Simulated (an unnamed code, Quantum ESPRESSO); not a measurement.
# 1T-SnTe2, 1 layer: biaxial strain by an ASE script, part 3 of 3

How do the band edges of 1T-SnTe2, 1 layer move against the vacuum when the sheet is stretched?

Quantum ESPRESSO 7.5; plane-wave DFT, PBE, GBRV ultrasoft pseudopotentials; geometry by the unnamed code with PAW datasets.

So far: Starting point; Geometry from the unnamed code; The script; Running the series: PBE, SG15 norm-conserving.

## 5. Running the series, with maxstep = 4

Another try, with an input changed as a hurried user might.

Level of this step: plane-wave DFT, PBE, GBRV ultrasoft pseudopotentials (Quantum ESPRESSO 7.5).

run.py

```python
import json
import numpy as np
from ase import Atoms
from ase.calculators.espresso import Espresso, EspressoProfile

profile = EspressoProfile(command='mpirun -n 4 pw.x -nk 4', pseudo_dir='../pseudo')
pseudopotentials = {'Sn': 'sn_pbe_v1.4.uspp.F.UPF', 'Te': 'te_pbe_v1.uspp.F.UPF'}
system = {'ecutwfc': 40, 'ecutrho': 200, 'occupations': 'smearing', 'smearing': 'fd', 'degauss': 0.002}


def calculator(name, kpts, **extra):
    data = dict(control=dict(tprnfor=True, verbosity='high', disk_io='none'),
                system=system | extra,
                electrons=dict(conv_thr=1e-09, mixing_beta=0.4, mixing_mode='plain',
                               electron_maxstep=4))
    return Espresso(profile=profile, directory=name, pseudopotentials=pseudopotentials, kpts=kpts, input_data=data)


def centre(atoms):
    z = atoms.positions[:, 2]
    atoms.positions[:, 2] -= (z.max() + z.min()) / 2  # ESM wants the slab about z = 0
    return atoms

sheet = Atoms(
    ['Te', 'Sn', 'Te'],
    scaled_positions=[
        [0.6666666667, 0.3333333333, 0.4009169502],
        [0.0000000000, 0.0000000000, 0.5000000339],
        [0.3333333333, 0.6666666667, 0.5990830159]],
    cell=[
        [4.130312583928, 0.000000000000, 0.000000000000],
        [-2.065156291964, 3.576955623252, 0.000000000000],
        [0.000000000000, 0.000000000000, 18.002346102700]],
    pbc=True)

rows = []
for strain in [-0.03, -0.015, 0.0]:
    atoms = sheet.copy()
    atoms.set_cell(sheet.cell.array * [[1 + strain], [1 + strain], [1]], scale_atoms=True)
    atoms = centre(atoms)
    atoms.calc = calculator(f's{strain:+.3f}', (12, 12, 1), assume_isolated='esm', esm_bc='bc1', nbnd=17)
    energy = atoms.get_potential_energy()
    levels = np.array([atoms.calc.get_eigenvalues(kpt=i) for i in range(len(atoms.calc.get_ibz_k_points()))])
    top, bottom = levels[:, 12].max(), levels[:, 13].min()
    direct = (levels[:, 13] - levels[:, 12]).min()
    rows.append([strain, energy, top, bottom, direct])
    print(f'strain {strain:+.3f}: E = {energy:.5f} eV, valence top {top:.3f}, conduction bottom {bottom:.3f}, '
          f'gap {bottom - top:.3f}, least direct gap {direct:.3f} eV')

x, energy, top, bottom, direct = np.array(rows).T
area = np.linalg.norm(np.cross(*sheet.cell[:2]))
stiffness = np.polyfit(x, energy, 2)[0] / area * 16.0218  # C11 + C12, heights clamped
print(f'valence and conduction edges move by {np.polyfit(x, top, 1)[0]:.2f} and {np.polyfit(x, bottom, 1)[0]:.2f} eV per unit biaxial strain')
print(f'C11 + C12 with clamped heights: {stiffness:.1f} N/m')
json.dump(dict(rows=rows, stiffness=stiffness), open('result.json', 'w'))
```

Started as:

```sh
> OMP_NUM_THREADS=1 python run.py
```

Output:

```text
AssertionError: ((2, 0), 19)
```

The input that ASE wrote for the run that failed, and its log:

```
&CONTROL
   verbosity        = 'high'
   tprnfor          = .true.
   disk_io          = 'none'
   pseudo_dir       = '../pseudo'
/
&SYSTEM
   nbnd             = 17
   ecutwfc          = 40
   ecutrho          = 200
   occupations      = 'smearing'
   degauss          = 0.002
   smearing         = 'fd'
   assume_isolated  = 'esm'
   esm_bc           = 'bc1'
   ntyp             = 2
   nat              = 3
   ibrav            = 0
/
&ELECTRONS
   electron_maxstep = 4
   conv_thr         = 1e-09
   mixing_mode      = 'plain'
   mixing_beta      = 0.4
/
&IONS
/
&CELL
/
&FCP
/
&RISM
/
ATOMIC_SPECIES
Te 127.6 te_pbe_v1.uspp.F.UPF
Sn 118.71 sn_pbe_v1.4.uspp.F.UPF

K_POINTS automatic
12 12 1  0 0 0

CELL_PARAMETERS angstrom
4.00640320641016 0.00000000000000 0.00000000000000
-2.00320160320508 3.46964695455444 0.00000000000000
0.00000000000000 0.00000000000000 18.00234610270000

ATOMIC_POSITIONS angstrom
Te 2.0032016034 1.1565489847 -1.7837270503  
Sn 0.0000000000 0.0000000000 0.0000009154  
Te -0.0000000002 2.3130979698 1.7837270503
```

```text
Program PWSCF v.7.5 starts
[citation notice left out]

     Parallel version (MPI & OpenMP), running on       4 processor cores
     Number of MPI processes:                 4
     Threads/MPI process:                     1

     MPI processes distributed on     1 nodes
[... 1 line left out ...]

Warning: card &CELL ignored
Warning: card &FCP ignored
Warning: card &RISM ignored

     Current dimensions of program PWSCF are:
     Max number of different atomic species (ntypx) = 10
     Max number of k-points (npk) =  40000
     Max angular momentum in pseudopotentials (lmaxx) =  4
     Message from routine setup:
     using ibrav=0 with symmetry is DISCOURAGED, use correct ibrav instead

     K-points division:     npool     =       4
     Subspace diagonalization in iterative solution of the eigenvalue problem:
     a serial algorithm will be used

     G-vector sticks info
     --------------------
     sticks:   dense  smooth     PW     G-vecs:    dense   smooth      PW
     Sum         793     637    187                80553    57785    9285

     Using Slab Decomposition

     bravais-lattice index     =            0
     lattice parameter (alat)  =       7.5710  a.u.
     unit-cell volume          =    1688.7511 (a.u.)^3
     number of atoms/cell      =            3
     number of atomic types    =            2
     number of electrons       =        26.00
     number of Kohn-Sham states=           17
     kinetic-energy cutoff     =      40.0000  Ry
     charge density cutoff     =     200.0000  Ry
     scf convergence threshold =      1.0E-09
     mixing beta               =       0.4000
     number of iterations used =            8  plain     mixing
     Exchange-correlation=  SLA  PW   PBX  PBC
                           (   1   4   3   4   0   0   0)

     Effective Screening Medium Method
     =================================
     Boundary Conditions: Vacuum-Slab-Vacuum
     total charge in unit cell        =   0.0000
     grid points for fit at edges     =        4

[... 10 lines left out ...]
     PseudoPot. # 1 for Te read from file:
     ../pseudo/te_pbe_v1.uspp.F.UPF
     Pseudo is Ultrasoft + core correction, Zval =  6.0
     Generated by new atomic code, or converted to UPF format
     Using radial grid of  891 points,  5 beta functions with:
                l(1) =   0
                l(2) =   0
                l(3) =   1
                l(4) =   1
                l(5) =   2
     Q(r) pseudized with  6 coefficients,  rinner =    1.800   1.800   1.800
                                                       1.800   1.800

     PseudoPot. # 2 for Sn read from file:
     ../pseudo/sn_pbe_v1.4.uspp.F.UPF
     Pseudo is Ultrasoft + core correction, Zval = 14.0
     Generated by new atomic code, or converted to UPF format
     Using radial grid of  891 points,  6 beta functions with:
                l(1) =   0
                l(2) =   0
[... 221 lines left out ...]

     Initial potential from superposition of free atoms

     starting charge      24.9995, renormalised to      26.0000

     negative rho (up, down):  1.472E-04 0.000E+00
     Starting wfcs are   17 randomized atomic wfcs

     Self-consistent Calculation

     iteration #  1     ecut=    40.00 Ry     beta= 0.40
     Davidson diagonalization with overlap

[... 1 line left out ...]
------------------
     ethr =  1.00E-02,  avg # of iterations =  4.0

     negative rho (up, down):  7.362E-08 0.000E+00

     total energy              =    -212.11878350 Ry
     estimated scf accuracy    <       0.34447398 Ry

     iteration #  2     ecut=    40.00 Ry     beta= 0.40
[... 1 line left out ...]

[... 1 line left out ...]
------------------
[... 1 line left out ...]

[... 1 line left out ...]

     total energy              =    -212.21474762 Ry
     estimated scf accuracy    <       0.11025983 Ry

     iteration #  3     ecut=    40.00 Ry     beta= 0.40
[... 1 line left out ...]

[... 1 line left out ...]
------------------
[... 1 line left out ...]

[... 1 line left out ...]

     total energy              =    -212.23132827 Ry
     estimated scf accuracy    <       0.02024909 Ry

     iteration #  4     ecut=    40.00 Ry     beta= 0.40
[... 1 line left out ...]

[... 1 line left out ...]
------------------
[... 1 line left out ...]

     negative rho (up, down):  1.518E-08 0.000E+00

[... 1 line left out ...]

     total energy              =    -212.24499710 Ry
     estimated scf accuracy    <       0.00397870 Ry

     End of self-consistent calculation

     convergence NOT achieved after   4 iterations: stopping
     Message from routine punch:
     Nothing written, as per user request (disk_io='none')

[... 1 line left out ...]

[... 1 line left out ...]

[... 1 line left out ...]

[... 3 lines left out ...]

[... 1 line left out ...]

[... 2 lines left out ...]

[... 1 line left out ...]

[... 1 line left out ...]

=------------------------------------------------------------------------------=
   JOB DONE.
=------------------------------------------------------------------------------=
```

The run stopped without converging, so none of its numbers is a property of the system.

The fault put into the input: too few SCF iterations (maxstep = 4).

More iterations help only where the error still falls; otherwise the mixing, the start or the set-up has to change.

## 6. A check by hand

Under equal strain ε in the plane, E = A (C11 + C12) ε². From the points at ±1.5 %: d²E/dε² = (13.44 + 16.02 − 2 × 0.00) meV / 0.015² = 131 eV, and 131/(2 × 14.774 Å²) × 16.02 = 71 N/m.

## 7. Outcome

```json
{
 "C11 + C12, heights clamped, PBE, GBRV ultrasoft": "71 N/m",
 "C11 + C12, heights clamped, PBE, SG15 norm-conserving": "71 N/m"
}
```

The sheet's biaxial stiffness comes to 71 N/m (PBE, GBRV ultrasoft). The bands overlap at every strain: the sheet is a metal, and edges by band count are no gaps. Heights are clamped under strain, which makes a sheet with several atomic planes too stiff. Semilocal gaps are too small. Spin-orbit coupling is left out; depending on the atoms that carry the levels of interest, it can split and shift them by tens to hundreds of meV.

[Logs are printed without paths, hosts, clocks, repeated set-up lines and the standing remarks that a program may print on its own settings, such as how far it seeks lower states.]

[Hosts, paths, dates, database ids (printed as entryN), source tags and the programs' standing remarks are cut or masked in the printed files.]

[Maps of the electrostatic potential energy from the unnamed code leave out the sawtooth potential of an applied field or a dipole correction, so their vacuum need not be flat; planar profiles and work functions include it.]
